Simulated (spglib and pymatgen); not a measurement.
# Ni2Hg2SF6: a form to analyse

An unreduced description of a crystal follows.

```
Ni2Hg2SF6
1.0
   -3.21345     7.82542   -10.28074
    1.47295     2.65152    -7.06297
   -7.05094    -2.07576    -2.24971
F Hg Ni S
12 4 4 2
Cartesian
 -3.30570   6.76335 -14.14756
 -4.20682   5.14121  -9.82657
 -4.56642   0.34306  -4.27239
 -7.61932   5.49345 -15.52389
 -6.22523  -0.32336  -6.49235
 -8.52044   3.87130 -11.20290
 -2.38747   3.13260  -8.57737
 -2.17551   5.80905 -11.71118
 -5.38869   7.18925 -16.04591
 -1.25728   2.17829  -6.14099
 -3.99459   1.37244  -7.01437
 -1.82911   1.14892  -3.39901
 -8.15016   6.01989 -12.87802
 -5.80696   3.43294 -11.26913
 -4.62469   7.05777 -11.75316
 -6.54343   2.10718  -7.73765
 -2.28149   4.47082 -10.14428
 -7.41368   7.34565 -16.40950
 -3.01796   3.14506  -6.61279
 -3.88821   8.38353 -15.28465
 -5.91307   5.31733 -12.67523
 -5.70084   1.54856  -9.86303
```

Task: Reduce this cell to its standard setting and name the space group.

Result: Cubic, point group m-3m, Pearson symbol cF88; the primitive cell holds 22 atoms. Sites, in one of the equivalent choices of origin:

Space group Fd-3m, origin choice 1 (No. 227); a = b = c = 10.871 Å, α = β = γ = 90.00°

```
atom  site  symmetry       x       y       z
----  ----  --------  ------  ------  ------
Ni     16c      .-3m  0.1250  0.1250  0.1250
Hg     16d      .-3m  0.6250  0.6250  0.6250
S       8b      -43m  0.5000  0.5000  0.5000
F      48f      2.mm  0.0000  0.0000  0.1941
```

Coordinates from mp-18626 of the Materials Project (computed, not measured). (spglib and pymatgen; tolerance 0.01 Å.)
